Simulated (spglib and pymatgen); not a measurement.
Space group P6₃/mmc (No. 194); a = b = 7.4986 Å, c = 7.8284 Å, α = β = 90.00°, γ = 120.00°

```tsv
atom	site	symmetry	x	y	z
Mn	6h	mm2	0.1185	0.2371	0.2500
Al	2a	-3m.	0.0000	0.0000	0.0000
Al	6h	mm2	0.0870	0.5435	0.2500
Al	12k	.m.	0.4050	0.2025	0.0627
```

Task: Compute the powder pattern for neutron radiation (λ = 1.5401 Å).

Result: Simulated powder pattern, neutron, λ = 1.5401 Å (kinematic, ideal powder, no thermal factors, coherent scattering alone; the 30 strongest lines at most, above 1 %, up to 2θ = 90°):

| 2θ (°) | d (Å) | I/Imax (%) | hkl |
|---|---|---|---|
| 13.62 | 6.494 | 72 | (1 0 -1 0) |
| 22.69 | 3.914 | 54 | (0002) |
| 26.56 | 3.352 | 93 | (1 0 -1 2) |
| 29.75 | 2.999 | 88 | (2 0 -2 1) |
| 35.89 | 2.499 | 68 | (2 0 -2 2) |
| 36.57 | 2.454 | 100 | (2 1 -3 0) |
| 37.09 | 2.421 | 43 | (1 0 -1 3) |
| 38.39 | 2.342 | 75 | (2 1 -3 1) |
| 43.47 | 2.079 | 53 | (2 1 -3 2) |
| 48.51 | 1.875 | 23 | (2 2 -4 0) |
| 51.03 | 1.788 | 50 | (2 1 -3 3) |
| 52.04 | 1.755 | 19 | (3 1 -4 1) |
| 54.19 | 1.691 | 16 | (2 2 -4 2) |
| 54.70 | 1.676 | 36 | (2 0 -2 4) |
| 55.06 | 1.666 | 42 | (3 0 -3 3) |
| 62.25 | 1.490 | 47 | (3 2 -5 0) |
| 66.19 | 1.410 | 57 | (2 0 -2 5) |
| 67.15 | 1.392 | 23 | (3 2 -5 2) |
| 67.92 | 1.378 | 23 | (4 0 -4 3) |
| 71.38 | 1.320 | 27 | (2 1 -3 5) |
| 72.73 | 1.299 | 35 | (5 0 -5 0) |
| 73.05 | 1.294 | 98 | (3 2 -5 3) |
| 73.88 | 1.281 | 29 | (5 0 -5 1) |
| 74.03 | 1.279 | 24 | (1 0 -1 6) |
| 74.75 | 1.269 | 20 | (3 0 -3 5) |
| 77.32 | 1.233 | 35 | (5 0 -5 2) |
| 80.60 | 1.191 | 22 | (3 3 -6 2) |
| 81.02 | 1.185 | 16 | (3 2 -5 4) |
| 82.95 | 1.163 | 26 | (5 0 -5 3) |
| 83.75 | 1.154 | 19 | (5 1 -6 1) |

Structure: Materials Project mp-16511, relaxed with DFT. Worked out with spglib and pymatgen to 0.01 Å.
